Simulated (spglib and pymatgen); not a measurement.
A powder of HfGeRh is hexagonal.

Simulated powder pattern, Mo Kα, λ = 0.71073 Å (kinematic, ideal powder, no thermal factors, no anomalous dispersion; the 18 strongest lines at most, above 1 %, up to 2θ = 45°):

```json
[
 {"2θ (°)": "14.35", "I/Imax (%)": "17"},
 {"2θ (°)": "16.24", "I/Imax (%)": "88"},
 {"2θ (°)": "17.77", "I/Imax (%)": "100"},
 {"2θ (°)": "19.02", "I/Imax (%)": "48"},
 {"2θ (°)": "20.93", "I/Imax (%)": "30"},
 {"2θ (°)": "21.60", "I/Imax (%)": "13"},
 {"2θ (°)": "21.74", "I/Imax (%)": "8.2"},
 {"2θ (°)": "26.03", "I/Imax (%)": "17"},
 {"2θ (°)": "28.10", "I/Imax (%)": "30"},
 {"2θ (°)": "28.43", "I/Imax (%)": "30"},
 {"2θ (°)": "30.25", "I/Imax (%)": "9.7"},
 {"2θ (°)": "33.35", "I/Imax (%)": "22"},
 {"2θ (°)": "33.63", "I/Imax (%)": "16"},
 {"2θ (°)": "34.09", "I/Imax (%)": "11"},
 {"2θ (°)": "34.88", "I/Imax (%)": "14"},
 {"2θ (°)": "34.95", "I/Imax (%)": "8.4"},
 {"2θ (°)": "41.39", "I/Imax (%)": "8.9"},
 {"2θ (°)": "42.13", "I/Imax (%)": "8.1"}
]
```

### Question
Index the lines and give the lattice centring and cell parameters.

### Answer
Centring P, a = b = 6.570 Å, c = 3.914 Å, α = β = 90.00°, γ = 120.00°. Lines: 14.35° (2 0 -2 0), 16.24° (1 1 -2 1), 17.77° (2 0 -2 1), 19.02° (2 1 -3 0), 20.93° (0002), 21.60° (3 0 -3 0), 21.74° (2 1 -3 1), 26.03° (3 1 -4 0), 28.10° (3 1 -4 1), 28.43° (2 1 -3 2), 30.25° (3 0 -3 2), 33.35° (3 2 -5 1), 33.63° (3 1 -4 2), 34.09° (1 1 -2 3), 34.88° (2 0 -2 3), 34.95° (4 1 -5 1), 41.39° (3 1 -4 3), 42.13° (5 1 -6 1). The structure behind the pattern has space group P-62m (No. 189); the lines alone need not fix it.

The structure is the DFT-relaxed one (GGA, GGA+U or r2SCAN) of Materials Project entry mp-1079167. (spglib and pymatgen; tolerance 0.01 Å.)
